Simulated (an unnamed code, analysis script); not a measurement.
## Stoner picture of YCo5

Wanted: E(M), the field that holds each moment, and the spin susceptibility of YCo5.

Main program and level: unnamed code; PBE, PAW set soft_2.

## 1. Starting point

Symmetry: P6/mmm, No. 191, hexagonal system. The conventional cell has a = 4.942 Å, b = 4.942 Å, c = 3.976 Å, α = 90.00°, β = 90.00°, γ = 120.00°. Nearest to Y lie 18 Co at 2.85 to 3.17 Å. Nearest to Co lie 9 Co at 2.45 to 2.85 Å and 3 Y at 2.85 Å. Co has 8 Co at 2.45 to 2.47 Å and 4 Y at 3.17 Å nearest. Farther neighbours are not listed.

The cell of this run holds 6 atoms, 5 of them with a starting moment; values «a cell» refer to the cell of the run in question.

## 2. Starting state

The work starts on two spin channels, which tell the size of the moments.

Contents of input.yaml:

```yaml
crystal:
  lattice:
    - [4.942, 0.0, 0.0]
    - [-2.471, 4.2798975455, 0.0]
    - [0.0, 0.0, 3.976]
  atoms:
    - { symbol: "Y", position: [0.0, 0.0, 0.0] }
    - { symbol: Co, position: [0.3333333333, 0.6666666667, 0.0], spin: 2.0 }
    - { symbol: Co, position: [0.6666666667, 0.3333333333, 0.0], spin: 2.0 }
    - { symbol: Co, position: [0.5, 0.0, 0.5], spin: 2.0 }
    - { symbol: Co, position: [0.5, 0.5, 0.5], spin: 2.0 }
    - { symbol: Co, position: [0.0, 0.5, 0.5], spin: 2.0 }
magnetization:
  spin_polarized: true
kpoints:
  mp_grid: { grid: [8, 8, 8] }
hamiltonian:
  xc: pbe
scf:
  occupations: { method: fermi_dirac, width: 0.05 }
  max_iter: 120
  convergence: { dr2_threshold: 1.0e-08 }
output:
  write_density: true
  write_potential: true
  elf: true
  volumetric_format: npy
```

Run with:

```console
dft run input.yaml --threads 1 --pin off --max-ram 2560MiB --backend cpu --events-out ev --progress --plain --runs-dir out
```

Numbers of over 12 decimals in the logs are rounded to 6 here.

The log of the run:

```text
Engine: dft, aarch64-unknown-linux-gnu
Pseudopotentials: kind: paw
Pseudopotential: Y, paw, valence charge 11, recommended cutoff 420 eV (normal), Y.paw
Pseudopotential: Co, paw, valence charge 17, recommended cutoff 420 eV (normal), Co.paw
Functional definition: PBE
  parameter kappa = 0.804
  parameter beta = 0.066725
  exchange = pbe_x(kappa = kappa, mu = beta*pi^2/3)
  correlation = pbe_c(beta = beta)
Crystal: 6 atoms, lattice volume = 84.097 Å³
Basis set: ecut = 420 eV, 1675 PW (Γ)
Bands: 64, of which v1, the nominal top of the filled ones, is band 48 counted from 1 (47 counted from 0)
Symmetry: 24 space group operations
Space group: P6/mmm (ITA 191), of the structure as read, at distance tolerance 4.4e-5 Å
Magnetic group: BNS 191.233 (UNI 1463), of the structure as read, at distance tolerance 4.4e-5 Å
k-points: 50 of 512
Non-local potential: Y, projectors of the file, l = 0: 3, l = 1: 2, l = 2: 2, l = 3: 1
Non-local potential: Co, projectors of the file, l = 0: 3, l = 1: 2, l = 2: 3, l = 3: 1
PAW form: soft (Blöchl's): semilocal exchange-correlation on the pseudo side does not see the compensation charge
PAW one-centre angular grid: Y, 590 points (default); XC on 64 Gauss nodes
PAW one-centre angular grid: Co, 590 points (default); XC on 64 Gauss nodes
Initial density: superposition of atomic densities (chi_scale 0.1, normalization cell, long waves kept (reshape's long-wave potential 0.00 eV rms))
Starting moments: Σ|m| = 10 μB on 5 of 6 sites
Initial wavefunctions: pseudopotential atomic-orbital guess
Functional: x = pbe(κ = 0.804, μ = 0.219515), c = pbe(β = 0.066725)
SCF iter   1: F=—  HF=-29481.620058 eV  |F-HF|=—  |Δ(HF+E_count)|=         —  Δρ=8.84e-2 (↑7.72e-2 ↓8.84e-2)  dr2=1.45e1  dr2_m=1.53e-1  M=8.581 μB ∫|m|=9.462 μB  β_m=0.30  ethr=3.10e-3  ⟨swp⟩=5.3  Hψ=19566  notcnv=0  defer=26
Mixer restart at iter 1: flushing history
preconditioner: auto → Kerker (q_TF=auto, 2.789 Å⁻¹)  [metal: Δε(μ)=0.003 eV  Ē_g=8.685 eV  σ=0.050 eV  W_gap=0.02  n_scr=26 (ndim 8)  ℏωp=29.8 eV  f_vac=0.000  D(μ)=7.91/eV (n_scr^D=94)]
spin=Collinear: Kerker preconditioning applied to the charge; magnetization (m = ρ↑ − ρ↓) channel mixes plain (no charge-response kernel on spin).
SCF iter   2: F=—  HF=-29476.678063 eV  |F-HF|=—  |Δ(HF+E_count)|=    4.94e0  Δρ=2.06e-2 (↑1.30e-2 ↓2.06e-2)  dr2=5.56e-1  dr2_m=8.76e-2  M=8.323 μB ∫|m|=9.357 μB  β_m=0.32  ethr=3.10e-3  ⟨swp⟩=2.5  Hψ=11943  notcnv=0  defer=466
SCF iter   3: F=—  HF=-29477.634082 eV  |F-HF|=—  |Δ(HF+E_count)|=   9.56e-1  Δρ=1.53e-2 (↑1.02e-2 ↓1.53e-2)  dr2=3.26e-1  dr2_m=5.67e-2  M=7.951 μB ∫|m|=9.125 μB  β_m=0.56  ethr=5.79e-4  ⟨swp⟩=2.0  Hψ=8119  notcnv=0  defer=461
SCF iter   4: F=—  HF=-29479.286009 eV  |F-HF|=—  |Δ(HF+E_count)|=    1.65e0  Δρ=2.32e-2 (↑1.54e-2 ↓2.32e-2)  dr2=1.06e0  dr2_m=2.88e-2  M=7.619 μB ∫|m|=8.902 μB  β_m=0.78  ethr=3.40e-4  ⟨swp⟩=2.0  Hψ=9753  notcnv=0  defer=460
SCF iter   5: F=—  HF=-29480.072909 eV  |F-HF|=—  |Δ(HF+E_count)|=   7.87e-1  Δρ=1.06e-2 (↑5.13e-3 ↓1.06e-2)  dr2=2.73e-1  dr2_m=9.94e-3  M=7.367 μB ∫|m|=8.754 μB  β_m=0.89  ethr=3.40e-4  ⟨swp⟩=2.7  Hψ=10284  notcnv=0  defer=466
SCF iter   6: F=—  HF=-29480.097741 eV  |F-HF|=—  |Δ(HF+E_count)|=   2.48e-2  Δρ=8.09e-3 (↑5.48e-3 ↓8.09e-3)  dr2=9.43e-2  dr2_m=1.58e-3  M=7.240 μB ∫|m|=8.764 μB  β_m=0.95  ethr=2.84e-4  ⟨swp⟩=2.8  Hψ=10856  notcnv=0  defer=478
SCF iter   7: F=—  HF=-29480.103379 eV  |F-HF|=—  |Δ(HF+E_count)|=   5.64e-3  Δρ=7.03e-3 (↑3.32e-3 ↓7.03e-3)  dr2=5.93e-2  dr2_m=2.96e-3  M=7.257 μB ∫|m|=8.805 μB  β_m=0.70  ethr=9.82e-5  ⟨swp⟩=2.1  Hψ=7679  notcnv=0  defer=478
SCF iter   8: F=—  HF=-29480.095236 eV  |F-HF|=—  |Δ(HF+E_count)|=   8.14e-3  Δρ=2.27e-3 (↑6.08e-4 ↓2.27e-3)  dr2=5.12e-3  dr2_m=6.84e-4  M=7.235 μB ∫|m|=8.792 μB  β_m=0.85  ethr=6.17e-5  ⟨swp⟩=2.1  Hψ=8521  notcnv=0  defer=478
SCF iter   9: F=—  HF=-29480.095618 eV  |F-HF|=—  |Δ(HF+E_count)|=   3.81e-4  Δρ=3.84e-4 (↑3.84e-4 ↓2.26e-4)  dr2=1.38e-4  dr2_m=3.48e-5  M=7.246 μB ∫|m|=8.795 μB  β_m=0.92  ethr=5.34e-6  ⟨swp⟩=2.0  Hψ=8564  notcnv=0  defer=478
SCF iter  10: F=—  HF=-29480.095611 eV  |F-HF|=—  |Δ(HF+E_count)|=   6.95e-6  Δρ=1.60e-4 (↑4.62e-5 ↓1.60e-4)  dr2=2.41e-5  dr2_m=4.70e-6  M=7.248 μB ∫|m|=8.798 μB  β_m=0.96  ethr=1.43e-7  ⟨swp⟩=2.0  Hψ=8786  notcnv=0  defer=478
SCF iter  11: F=—  HF=-29480.095608 eV  |F-HF|=—  |Δ(HF+E_count)|=   2.13e-6  Δρ=3.93e-5 (↑1.57e-5 ↓3.93e-5)  dr2=1.69e-6  dr2_m=2.71e-7  M=7.248 μB ∫|m|=8.798 μB  β_m=0.98  ethr=2.52e-8  ⟨swp⟩=1.7  Hψ=7455  notcnv=0  defer=478
SCF iter  12: F=—  HF=-29480.095609 eV  |F-HF|=—  |Δ(HF+E_count)|=   2.53e-8  Δρ=1.93e-5 (↑1.09e-5 ↓1.93e-5)  dr2=7.12e-7  dr2_m=1.74e-8  M=7.248 μB ∫|m|=8.798 μB  β_m=0.99  ethr=1.76e-9  ⟨swp⟩=1.7  Hψ=6695  notcnv=0  defer=478
SCF iter  13: F=—  HF=-29480.095608 eV  |F-HF|=—  |Δ(HF+E_count)|=   4.98e-8  Δρ=1.27e-5 (↑2.82e-6 ↓1.27e-5)  dr2=1.05e-7  dr2_m=2.82e-8  M=7.249 μB ∫|m|=8.798 μB  β_m=1.00  ethr=7.42e-10  ⟨swp⟩=2.0  Hψ=8446  notcnv=0  defer=478
SCF iter  14: F=—  HF=-29480.095608 eV  |F-HF|=—  |Δ(HF+E_count)|=   1.79e-8  Δρ=9.12e-6 (↑2.17e-6 ↓9.12e-6)  dr2=7.88e-8  dr2_m=9.90e-9  M=7.248 μB ∫|m|=8.798 μB  β_m=1.00  ethr=1.10e-10  ⟨swp⟩=1.1  Hψ=6438  notcnv=0  defer=478
SCF iter  15: F=—  HF=-29480.095608 eV  |F-HF|=—  |Δ(HF+E_count)|=   2.67e-9  Δρ=3.31e-6 (↑2.51e-6 ↓3.31e-6)  dr2=1.91e-8  dr2_m=2.10e-10  M=7.248 μB ∫|m|=8.798 μB  β_m=0.81  ethr=8.21e-11  ⟨swp⟩=2.0  Hψ=8453  notcnv=0  defer=478
SCF iter  16: F=—  HF=-29480.095608 eV  |F-HF|=—  |Δ(HF+E_count)|=   3.18e-9  Δρ=7.31e-7 (↑4.72e-7 ↓7.31e-7)  dr2=5.09e-10  dr2_m=7.55e-11  M=7.248 μB ∫|m|=8.798 μB  β_m=0.91  ethr=1.99e-11  ⟨swp⟩=2.0  Hψ=7922  notcnv=0  defer=478
SCF iter  17: F=-29480.095608 eV  HF=-29480.095608 eV  |F-HF|=1.78e-10  |Δ(HF+E_count)|=  6.55e-11  Δρ=3.66e-7 (↑1.49e-7 ↓3.66e-7)  dr2=2.02e-10  dr2_m=1.39e-11  M=7.248 μB ∫|m|=8.798 μB  ethr=1.00e-12  ⟨swp⟩=6.2  Hψ=19537  notcnv=0
SCF 1 converged in 17 iterations: F = -29480.095608 eV  dr2 = 2.02e-10
  greatest PAW one-centre occupation: 1.001 electrons in one spin orbital (limit 2), on the Co atom at site 2 (counted from 0), in its partial waves of l = 1
SCF converged after 17 iterations
Magnetization: 7.2484 μB (51.6242 up, 44.3758 down)
Absolute magnetization: 8.7991 μB (∫|ρ↑−ρ↓|, with the PAW one-centre terms)
Spin contamination: 0.3016 ħ² per cell (⟨S²⟩ above its minimum at these occupations)
Per-site moments (μB) at R_I (Å): [(-0.182532, 1.176972), (1.579598, 1.009355), (1.579598, 1.009355), (1.612468, 1.009355), (1.612468, 1.009355), (1.612468, 1.009355)]
Free energy (F): -29480.095608 eV
Harris-Foulkes:  -29480.095608 eV  (|F-HF|=1.78e-10)
Internal energy: -29480.010283 eV  (E = F + TS)
E sigma→0 (E₀):  -29480.052946 eV
Entropy (-TS):   -0.085326 eV (-14.221 meV/atom)
Fermi energy:    15.652161 eV
--- Per-component energies (eV) ---
  E_band       = -1526.851330
  E_kinetic    = 2574.894477
  E_local      = -17833.886597  (includes V_loc(G=0)·N_el)
  E_nonlocal   = 2320.419316
  E_hartree    = 7568.206703
  E_xc         = -968.070374
  E_vxc        = -1224.473757  (∫ρ·V_xc dr)
  E_paw        = -10402.955814  (= ΣΔE_a)
  E_vpaw       = -2500.217534  (= ΣTr[D̂ρ^β])
  E_aug_tail   = 0.000461  (compensation charges beyond the density's cutoff)
  E_ewald      = -12738.618455
  E_smearing   = -0.085326  (= −TS)
  E_closure    = -0.000000  (closes the sum)
  Σ components = -29480.095608   (vs F -29480.095608, Δ=0.00e0)
--- Band table (eV; the first three rows and the last of 100) ---
  k-point 0 ↑: bands = [... 44 lower, 14.0255, 14.2995, 14.2995, 15.1459, 15.1459, 15.1498, 16.5716, 16.8152, ... 12 higher]
  k-point 1 ↑: bands = [... 44 lower, 14.0305, 14.3299, 14.3299, 14.9677, 14.9677, 15.1499, 16.0675, 16.5667, ... 12 higher]
  k-point 2 ↑: bands = [... 44 lower, 14.0751, 14.4724, 14.4724, 14.5345, 14.5345, 14.6673, 15.1500, 16.4489, ... 12 higher]
  k-point 49 ↓: bands = [... 44 lower, 15.6575, 15.7183, 15.8797, 15.9191, 16.1827, 16.2999, 16.5287, 16.8726, ... 12 higher]
```

Elapsed: 72 s, on 1 thread of Arm Neoverse V1, shared host; peak memory 0.64 GiB.

Spin moment in the atom's sphere by atom:

| atom | spin moment in the atom's sphere (μB) |
| --- | --- |
| Y1 | -0.18 |
| Co2 | 1.58 |
| Co3 | 1.58 |
| Co4 | 1.61 |
| Co5 | 1.61 |
| Co6 | 1.61 |

Tables count atoms from 1; parts of the log count from 0.

The run ends ferromagnetic on the main sites, with smaller opposed moments on others, with a net moment of 7.25 μB a cell. Only this order was typed.

Spin density in the ab plane at fractional z = 0.000, with atoms of Y and Co within 0.2 Å of it.

Ten even steps from '0' (0.0 e/Å³) to '9' (4.7 e/Å³), each cell a mean:
```
00000000000000
00000000000000
00000100000000
00003510000000
00029810000000
00014100000000
00000000000000
00000000011000
00000000185100
00000000493000
00000000120000
00000000000000
00000000000000
00000000000000
```
Columns run along a (4.9 Å), rows up along b (4.9 Å). Atoms in or near the plane, at fractional coordinates: Y at (0.00, 0.00), Co at (0.33, 0.67), Co at (0.67, 0.33).

Valence density in the ab plane at fractional z = 0.000, with atoms of Y and Co within 0.2 Å of it. It is the smooth field of the valence electrons, not physical close to the nuclei.

Values in e/Å³, 14 rows by 14 columns, each cell a mean:
```
 4  2  1  0  0  0  0  0  0  0  0  1  3  4
 2  1  0  0  0  1  1  0  0  0  0  1  2  3
 1  0  0  0  2  5  4  1  0  0  0  1  1  1
 0  0  0  2 14 24  9  1  0  0  0  0  0  0
 0  0  1  9 40 33  6  1  0  0  0  0  0  0
 0  0  2  9 19  8  1  0  0  0  0  0  0  0
 0  0  1  3  3  1  0  0  0  1  1  1  0  0
 0  0  0  1  0  0  0  0  1  6  9  4  1  0
 0  0  0  0  0  0  0  1  8 33 24  5  1  0
 0  0  0  0  0  0  0  3 19 40 14  2  0  0
 0  1  1  0  0  0  1  3  9  9  2  0  0  0
 2  2  1  1  0  0  0  1  2  1  0  0  0  1
 3  3  2  1  0  0  0  0  0  0  0  0  1  2
 3  3  2  0  0  0  0  0  0  0  0  1  2  4
```
Columns run along a (4.9 Å), rows up along b (4.9 Å). Atoms in or near the plane, at fractional coordinates: Y at (0.00, 0.00), Co at (0.33, 0.67), Co at (0.67, 0.33).

ELF in the ab plane at fractional z = 0.000, with atoms of Y and Co within 0.2 Å of it. It is the smooth field of the valence electrons, not physical close to the nuclei.

Values, 14 rows by 14 columns, each cell a mean:
```
0.69 0.82 0.51 0.15 0.24 0.27 0.24 0.24 0.29 0.22 0.18 0.63 0.83 0.67
0.80 0.54 0.20 0.18 0.20 0.18 0.18 0.17 0.21 0.17 0.21 0.66 0.84 0.83
0.40 0.18 0.18 0.20 0.28 0.44 0.38 0.22 0.19 0.17 0.16 0.45 0.66 0.63
0.15 0.21 0.20 0.30 0.71 0.88 0.61 0.24 0.21 0.20 0.13 0.16 0.21 0.18
0.29 0.23 0.22 0.59 0.96 0.92 0.49 0.19 0.26 0.28 0.20 0.17 0.17 0.22
0.32 0.19 0.25 0.63 0.82 0.54 0.22 0.23 0.32 0.26 0.21 0.19 0.21 0.29
0.31 0.19 0.21 0.33 0.34 0.21 0.22 0.29 0.23 0.19 0.24 0.22 0.17 0.24
0.32 0.22 0.18 0.19 0.19 0.25 0.30 0.22 0.22 0.49 0.61 0.38 0.18 0.24
0.31 0.24 0.20 0.21 0.26 0.32 0.25 0.21 0.54 0.92 0.88 0.44 0.18 0.27
0.17 0.13 0.13 0.13 0.18 0.26 0.19 0.34 0.82 0.96 0.71 0.28 0.20 0.24
0.31 0.45 0.41 0.22 0.13 0.21 0.19 0.33 0.63 0.59 0.30 0.20 0.18 0.15
0.77 0.82 0.75 0.41 0.13 0.20 0.18 0.21 0.25 0.22 0.20 0.18 0.20 0.51
0.75 0.80 0.82 0.45 0.13 0.24 0.22 0.19 0.19 0.23 0.21 0.18 0.54 0.82
0.46 0.75 0.77 0.31 0.17 0.31 0.32 0.31 0.32 0.29 0.15 0.40 0.80 0.69
```
Columns run along a (4.9 Å), rows up along b (4.9 Å). Atoms in or near the plane, at fractional coordinates: Y at (0.00, 0.00), Co at (0.33, 0.67), Co at (0.67, 0.33).

## 3. The same state on a denser mesh

Levels at the Fermi energy are partly filled, so moments and energy differences can hang on the k-mesh, and the state is solved again on a denser one.

input.yaml, the sections that differ from step 2:

```yaml
crystal:
  lattice:
    - [4.942, 0.0, 0.0]
    - [-2.471, 4.2798975455, 0.0]
    - [0.0, 0.0, 3.976]
  atoms:
    - { symbol: "Y", position: [0.0, 0.0, 0.0] }
    - { symbol: Co, position: [0.3333333333, 0.6666666667, 0.0], spin: 1.58 }
    - { symbol: Co, position: [0.6666666667, 0.3333333333, 0.0], spin: 1.58 }
    - { symbol: Co, position: [0.5, 0.0, 0.5], spin: 1.61 }
    - { symbol: Co, position: [0.5, 0.5, 0.5], spin: 1.61 }
    - { symbol: Co, position: [0.0, 0.5, 0.5], spin: 1.61 }
kpoints:
  mp_grid: { grid: [9, 9, 10] }
basis:
  ecutwfc: 420.0
checkpoint:
  read: start
  write: ck
  compress: false
  write_wavefunctions: false
  write_every: 100000
# magnetization, hamiltonian, scf: as in step 2
# output: removed
```

Run with:

```console
dft run input.yaml --threads 2 --pin off --max-ram 5120MiB --backend cpu --events-out ev --progress --plain --runs-dir out
```

The log of the run:

```text
[...]
Per-site moments (μB) at R_I (Å): [(-0.186299, 1.176972), (1.568764, 1.009355), (1.568764, 1.009355), (1.598518, 1.009355), (1.598518, 1.009355), (1.598518, 1.009355)]
Free energy (F): -29480.099245 eV
[...]
Internal energy: -29480.016914 eV  (E = F + TS)
E sigma→0 (E₀):  -29480.058080 eV
Entropy (-TS):   -0.082331 eV (-13.722 meV/atom)
Fermi energy:    15.655855 eV
[...]
[key lines of the parts left out:]
SCF converged after 13 iterations
Magnetization: 7.1671 μB (51.5836 up, 44.4164 down)
```

The job ended after 36 s (2 threads; peak memory 0.76 GiB; 70 s of CPU time).

Spin moment in the atom's sphere by atom:

| atom | spin moment in the atom's sphere (μB) |
| --- | --- |
| Y1 | -0.19 |
| Co2 | 1.57 |
| Co3 | 1.57 |
| Co4 | 1.60 |
| Co5 | 1.60 |
| Co6 | 1.60 |

The run ends ferromagnetic on the main sites, with smaller opposed moments on others, with a net moment of 7.17 μB a cell, against 7.25 μB on the first mesh.

## 4. Without spin

The state without spin is the zero of E(M).

input.yaml, the sections that differ from step 3:

```yaml
crystal:
  lattice:
    - [4.942, 0.0, 0.0]
    - [-2.471, 4.2798975455, 0.0]
    - [0.0, 0.0, 3.976]
  atoms:
    - { symbol: "Y", position: [0.0, 0.0, 0.0] }
    - { symbol: Co, position: [0.3333333333, 0.6666666667, 0.0] }
    - { symbol: Co, position: [0.6666666667, 0.3333333333, 0.0] }
    - { symbol: Co, position: [0.5, 0.0, 0.5] }
    - { symbol: Co, position: [0.5, 0.5, 0.5] }
    - { symbol: Co, position: [0.0, 0.5, 0.5] }
# kpoints, hamiltonian, scf, basis: as in step 3
# magnetization: removed
# checkpoint: removed
```

Run with:

```console
dft run input.yaml --threads 1 --pin off --max-ram 2560MiB --backend cpu --events-out ev --progress --plain --runs-dir out
```

The log of the run:

```text
[...]
Crystal: 6 atoms, lattice volume = 84.097 Å³
Basis set: ecut = 420 eV, 1675 PW (Γ)
Bands: 58, of which v1, the nominal top of the filled ones, is band 48 counted from 1 (47 counted from 0)
Symmetry: 24 space group operations
[...]
k-points: 72 of 810
[...]
SCF iter   1: F=—  HF=-29479.281887 eV  |F-HF|=—  |Δ(HF+E_count)|=         —  Δρ=1.34e-2  dr2=1.24e-1  ethr=1.77e-3  ⟨swp⟩=5.4  Hψ=12578  notcnv=0  defer=22
[...]
SCF iter  11: F=-29479.280109 eV  HF=-29479.280109 eV  |F-HF|=1.20e-9  |Δ(HF+E_count)|=   1.07e-9  Δρ=1.45e-6  dr2=1.45e-9  ethr=1.04e-11  ⟨swp⟩=2.0  Hψ=7944  notcnv=0
SCF 1 converged in 11 iterations: F = -29479.280109 eV  dr2 = 1.45e-9
[...]
SCF converged after 11 iterations
Free energy (F): -29479.280109 eV
[...]
Internal energy: -29479.149192 eV  (E = F + TS)
E sigma→0 (E₀):  -29479.214650 eV
Entropy (-TS):   -0.130918 eV (-21.820 meV/atom)
Fermi energy:    15.279655 eV
[...]
```

It took 20 s on 1 thread; peak memory 0.51 GiB.

The free collinear run lies 819 meV below it.

## 5. Without spin, levels printed

Edit input.yaml of step 4 so:

```diff
@@ -22 +22,3 @@
   ecutwfc: 420.0
+output:
+  eigenvalues: true
```

The log of the run:

```text
[...]
Crystal: 6 atoms, lattice volume = 84.097 Å³
Basis set: ecut = 420 eV, 1675 PW (Γ)
Bands: 58, of which v1, the nominal top of the filled ones, is band 48 counted from 1 (47 counted from 0)
Symmetry: 24 space group operations
[...]
k-points: 72 of 810
[...]
--- Band table (eV; the first three rows and the last of 72) ---
  k-point 0: bands = [... 44 lower, 14.9709, 15.1972, 15.1972, 15.9906, 15.9906, 16.0524, 16.9985, 17.0016, ... 6 higher]
  k-point 1: bands = [... 44 lower, 14.9658, 15.2047, 15.2047, 15.8519, 15.8519, 16.0525, 16.4213, 16.9829, ... 6 higher]
  k-point 2: bands = [... 44 lower, 14.9527, 15.2400, 15.2400, 15.4338, 15.4932, 15.4932, 16.0526, 16.9198, ... 6 higher]
  k-point 71: bands = [... 44 lower, 14.8760, 15.0838, 15.1344, 15.1344, 15.2161, 15.6218, 15.6218, 16.3343, ... 6 higher]
[key lines of the parts left out:]
SCF converged after 11 iterations
Free energy (F): -29479.280109 eV
Fermi energy:    15.279655 eV
```

Wall time 21 s (1 thread); peak memory 0.5 GiB.

## 6. Total moment fixed at 1.035 μB

Two Fermi levels, one a spin, hold the total moment exactly, which reaches states that a free run would leave.

input.yaml, the sections that differ from step 5:

```yaml
crystal:
  lattice:
    - [4.942, 0.0, 0.0]
    - [-2.471, 4.2798975455, 0.0]
    - [0.0, 0.0, 3.976]
  atoms:
    - { symbol: "Y", position: [0.0, 0.0, 0.0] }
    - { symbol: Co, position: [0.3333333333, 0.6666666667, 0.0], spin: 0.207 }
    - { symbol: Co, position: [0.6666666667, 0.3333333333, 0.0], spin: 0.207 }
    - { symbol: Co, position: [0.5, 0.0, 0.5], spin: 0.207 }
    - { symbol: Co, position: [0.5, 0.5, 0.5], spin: 0.207 }
    - { symbol: Co, position: [0.0, 0.5, 0.5], spin: 0.207 }
magnetization:
  spin_polarized: true
  initial_magnetization: 1.035
  spin_locking: { lock_magnetization: hard }
# kpoints, hamiltonian, scf, basis: as in step 5
# output: removed
```

The log of the run:

```text
[...]
Crystal: 6 atoms, lattice volume = 84.097 Å³
Basis set: ecut = 420 eV, 1675 PW (Γ)
Bands: 59, of which v1, the nominal top of the filled ones, is band 48 counted from 1 (47 counted from 0)
Symmetry: 24 space group operations
[...]
k-points: 72 of 810
[...]
Starting moments: Σ|m| = 1.035 μB on 5 of 6 sites
[...]
SCF iter   1: F=—  HF=-29480.392327 eV  |F-HF|=—  |Δ(HF+E_count)|=         —  Δρ=8.93e-2 (↑8.65e-2 ↓8.93e-2)  dr2=1.39e1  dr2_m=9.14e-1  M=1.035 μB ∫|m|=1.359 μB  β_m=0.30  ethr=3.10e-3  ⟨swp⟩=4.8  Hψ=24490  notcnv=0  defer=15
[...]
SCF iter  16: F=-29479.344348 eV  HF=-29479.344348 eV  |F-HF|=2.62e-9  |Δ(HF+E_count)|=  8.55e-10  Δρ=1.04e-6 (↑9.60e-7 ↓1.04e-6)  dr2=3.25e-9  dr2_m=1.82e-11  M=1.035 μB ∫|m|=2.365 μB  ethr=6.94e-12  ⟨swp⟩=1.0  Hψ=24366  notcnv=0
SCF 1 converged in 16 iterations: F = -29479.344348 eV  dr2 = 3.25e-9
[...]
Symmetry: 8 space group operations
k-points: 150 of 810
[...]
SCF iter   5: F=-29479.344348 eV  HF=-29479.344348 eV  |F-HF|=2.71e-9  |Δ(HF+E_count)|=  9.17e-10  Δρ=7.92e-7 (↑7.92e-7 ↓7.34e-7)  dr2=2.99e-9  dr2_m=5.72e-11  M=1.035 μB ∫|m|=2.365 μB  ethr=3.38e-12  ⟨swp⟩=1.0  Hψ=37671  notcnv=0
SCF 2 converged in 5 iterations: F = -29479.344348 eV  dr2 = 2.99e-9
SCF converged after 16 iterations
Stability checked in part: among states of this total moment the steps that led to this state did not find it unstable. No probe was made; neither looks for a lower state of another moment (fixed_total_moment; see scf.lower_state_search)
Magnetization: 1.0350 μB (48.5175 up, 47.4825 down)
Absolute magnetization: 2.3905 μB (∫|ρ↑−ρ↓|, with the PAW one-centre terms)
[...]
Per-site moments (μB) at R_I (Å): [(-0.016716, 1.176972), (0.824699, 1.009355), (0.824699, 1.009355), (-0.180292, 1.009355), (-0.180292, 1.009355), (-0.180292, 1.009355)]
Free energy (F): -29479.344348 eV
[...]
Internal energy: -29479.218130 eV  (E = F + TS)
E sigma→0 (E₀):  -29479.281239 eV
Entropy (-TS):   -0.126218 eV (-21.036 meV/atom)
Fermi energy:    15.335906 (↑ 15.272158, ↓ 15.399653) eV
[...]
```

It took 2.8 min on 1 thread; peak memory 1.1 GiB.

The energy is -64.2 meV from the state without spin, and the largest site carries 0.825 μB, while atom no. 4 (Co) stands against the total with -0.18 μB.

(Part 1 of 2 ends here.)

[Logs and program files are shortened in this print: banners, set-up blocks, solver, clock and traceback lines can be left out without a mark of their own.]

[Logs are printed without paths, hosts, clocks, repeated set-up lines and the standing remarks that a program may print on its own settings, such as how far it seeks lower states.]

[Hosts, paths, dates, database ids (printed as entryN), source tags and the programs' standing remarks are cut or masked in the printed files.]
